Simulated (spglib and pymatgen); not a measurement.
Space group I4/mcm (No. 140); a = b = 6.3874 Å, c = 5.7742 Å, α = β = γ = 90.00°

| atom | site | symmetry | x | y | z |
|---|---|---|---|---|---|
| Sn | 8h | m.2m | 0.3373 | 0.1627 | 0.0000 |
| Ru | 4a | 422 | 0.0000 | 0.0000 | 0.2500 |

In the conventional cell, repeated periodically, the Sn atom at (0.3373, 0.1627, 0.0000) of the first cell is removed; no atom relaxes.

Task: What space group results, and how do the sites split?

Result: Orthorhombic, point group mm2 (order 4, from 16), Pearson symbol oS22. Sites in one of the equivalent settings:

Space group Amm2 (No. 38); a = 5.7742 Å, b = c = 9.0331 Å, α = β = γ = 90.00°

```
atom  site  symmetry       x       y       z
----  ----  --------  ------  ------  ------
Sn      4d       m..  0.0000  0.3373  0.0000
Sn      4e       m..  0.5000  0.3373  0.5000
Sn      2b       mm2  0.5000  0.5000  0.1627
Ru      8f         1  0.2500  0.2500  0.2500
Sn      2b       mm2  0.5000  0.5000  0.8373
Sn      2a       mm2  0.0000  0.0000  0.1627
```

Coordinates from mp-510219 of the Materials Project (computed, not measured). (spglib and pymatgen; tolerance 0.01 Å.)
